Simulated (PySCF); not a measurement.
Gas-phase reaction: TaOCl3 + 3 Cl ⇌ TaCl5 + ClO

Method: PySCF energies (xtb for GFN2) plus ideal-gas RRHO corrections (1 bar). † marks an energy on the PBE0/def2-TZVP geometry and frequencies; other levels use their own. Open shells (unrestricted): Cl (multiplicity 2), ClO (multiplicity 2); the rest are closed-shell singlets. GFN2 has no spin-polarisation term. Spin-orbit splitting is ignored; it lowers the true energy and changes the entropy of Cl, ClO. Ta: scalar-relativistic def2 core potential, no spin-orbit coupling.

PBE0/def2-TZVP gives ΔH°(298 K) = -284 kJ.

**Question.** What do PBE0/def2-QZVP†, GFN2-xTB, r2SCAN/def2-TZVP† give?

**Answer.** PBE0/def2-QZVP†: -285 kJ; GFN2-xTB: -438 kJ; r2SCAN/def2-TZVP†: -301 kJ. For scale, ΔH°(298 K) is -284 kJ at this level, -280 kJ at ωB97M-V/def2-TZVP†, and runs from -443 to -240 kJ over the 13 levels computed († marks an energy on the PBE0/def2-TZVP geometry).
